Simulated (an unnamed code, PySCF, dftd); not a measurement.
System: C₂HO₂, charge 0, doublet. C2HO2 (SMILES O=[C]C=O, doublet).
B3LYP-D3(BJ)/def2-TZVP minimum from the unnamed code:
```
C
O 1 1.2508
C 1 1.3885 2 119.55
O 3 1.1520 2 148.82 1 180.00
H 1 1.0969 2 125.21 3 180.00
```
Charge 0, spin multiplicity 2.

Property: enthalpy of formation at 298 K (by atomisation, with ideal-gas terms from PySCF's Hessian at B3LYP-D3(BJ)/def2-TZVP and the atoms' measured values of the G2/97 table; no spin-orbit terms), in kcal/mol. Open shells are spin-unrestricted; no spin-orbit coupling. Correlated methods leave the cores frozen. Rows without X2C or -DK are non-relativistic. CBS(X,Y): correlation extrapolated as X^-3, Hartree-Fock from the larger set. A bracket is a step between two methods taken in the basis named. Functionals run without relativity, which enters their misses. '+ core + X2C': CCSD(T) terms for core correlation (cc-pwCVTZ) and scalar relativity (cc-pVTZ-DK). For partners of very few electrons the exact lower level stands in for a higher one. The UHF reference of C2HO2 (O=[C]C=O, doublet) is spin-contaminated (<S^2> up to 0.10 over the pure value in the sets run).

| level | program | enthalpy of formation at 298 K (kcal/mol) | difference against the last row |
|---|---|---|---|
| r2SCAN-D3(BJ)/def2-TZVPD | unnamed code + dftd3 | -28.1 | -11.3 |
| PBE0/def2-TZVPD | unnamed code | -25.0 | -8.2 |
| CAM-B3LYP-D4/def2-TZVPD | unnamed code + dftd4 | -21.2 | -4.4 |
| wB97M-V/def2-TZVPD | unnamed code | -20.1 | -3.3 |
| CCSD(T)/cc-pVTZ | unnamed code | 4.9 | 21.7 |
| CCSD(T)/CBS(cc-pVTZ,cc-pVQZ) | unnamed code | -12.9 | 3.9 |
| CCSD(T)/CBS(cc-pVTZ,cc-pVQZ) + core + X2C | unnamed code | -15.0 | 1.8 |
| CCSDT(Q)/cc-pVDZ | unnamed code | 33.4 | 50.2 |
| CCSD(T)/CBS(cc-pVTZ,cc-pVQZ) + [CCSDT(Q) - CCSD(T)]/cc-pVDZ + core + X2C | unnamed code | -16.8 | 0.0 |
